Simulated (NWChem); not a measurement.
C₂H₅BClN; SMILES NB(C=C)Cl

```xyz
10

B     -0.2308    -0.0569     0.0156
Cl     0.4457    -1.6800    -0.2962
C      0.7476     1.1496     0.1739
C      0.4329     2.4109    -0.1494
H      1.7673     0.9490     0.5247
H      1.1463     3.2368    -0.0569
H     -0.5548     2.6774    -0.5445
N     -1.6154     0.0685     0.0962
H     -2.2460    -0.7098    -0.0426
H     -2.0670     0.9430     0.3289
```
Atoms are numbered in this order, from 1.

Program: NWChem. All runs use the structure optimised with PBE0/def2-SVP. GIAO values for the isolated, static molecule; σ is the absolute isotropic shielding, δ = σ(reference) − σ with the isolated reference molecule computed at the same levels (13C: tetramethylsilane, 1H: tetramethylsilane, 15N: ammonia).

**Question.** Estimate the computed values for PBE/pcSseg-1. Quantities: σ Cl2 (ppm); δ C4 (ppm); δ H6 (ppm); δ H7 (ppm); δ N8 (ppm); δ H9 (ppm); δ H10 (ppm).

**Answer.** 
- σ Cl2 (ppm) = 816.1
- δ C4 (ppm) = 135.4
- δ H6 (ppm) = 5.97
- δ H7 (ppm) = 5.91
- δ N8 (ppm) = 104.4
- δ H9 (ppm) = 3.56
- δ H10 (ppm) = 3.90
